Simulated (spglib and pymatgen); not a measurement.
NdPbAu in P6₃/mmc

Space group P6₃/mmc (No. 194); a = 4.895 Å, b = 4.895 Å, c = 7.707 Å, α = 90.00°, β = 90.00°, γ = 120.00°

```json
[
 {"atom": "Nd", "site": "2a", "symmetry": "-3m.", "x": "0.0000", "y": "0.0000", "z": "0.0000"},
 {"atom": "Pb", "site": "2d", "symmetry": "-6m2", "x": "0.6667", "y": "0.3333", "z": "0.2500"},
 {"atom": "Au", "site": "2c", "symmetry": "-6m2", "x": "0.3333", "y": "0.6667", "z": "0.2500"}
]
```

Task: List all atoms of the conventional cell.

Result: 6 atoms, in fractional coordinates:

```tsv
atom	x	y	z
Nd	0.0000	0.0000	0.0000
Nd	0.0000	0.0000	0.5000
Pb	0.3333	0.6667	0.7500
Pb	0.6667	0.3333	0.2500
Au	0.3333	0.6667	0.2500
Au	0.6667	0.3333	0.7500
```

Coordinates from mp-1018825 of the Materials Project (computed, not measured). Analysis: spglib and pymatgen, 0.01 Å.
